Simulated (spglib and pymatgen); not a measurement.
# Rb2MnF4 in I4/mmm

```cif
data_F8Mn2Rb4
_chemical_formula_sum 'Rb4 Mn2 F8'
_space_group_name_H-M_alt 'I4/mmm'
_space_group_IT_number 139
_space_group_name_Hall '-I 4 2'
_cell_length_a 4.22698
_cell_length_b 4.22698
_cell_length_c 13.79935
_cell_angle_alpha 90.000
_cell_angle_beta 90.000
_cell_angle_gamma 90.000
loop_
_atom_site_label
_atom_site_type_symbol
_atom_site_symmetry_multiplicity
_atom_site_Wyckoff_symbol
_atom_site_fract_x
_atom_site_fract_y
_atom_site_fract_z
_atom_site_occupancy
Rb1 Rb 4 e 0.00000 0.00000 0.35369 1
Mn1 Mn 2 a 0.00000 0.00000 0.00000 1
F1 F 4 e 0.00000 0.00000 0.15275 1
F2 F 4 c 0.00000 0.50000 0.00000 1
```

Task: How many optical modes are there at Γ, of which symmetry, and which show in IR and Raman spectra?

Result: Point group 4/mmm, 7 atoms in the primitive cell, 21 modes. Γ = 2A1g + 2Eg + 4A2u + B2u + 5Eu. Acoustic: A2u + Eu. IR active: 3A2u + 4Eu. Raman active: 2A1g + 2Eg. Silent: B2u. (Labels as in phonopy's character tables, standard setting.)

The structure is the DFT-relaxed one (GGA, GGA+U or r2SCAN) of Materials Project entry mp-1206523. (spglib and pymatgen; tolerance 0.01 Å.)
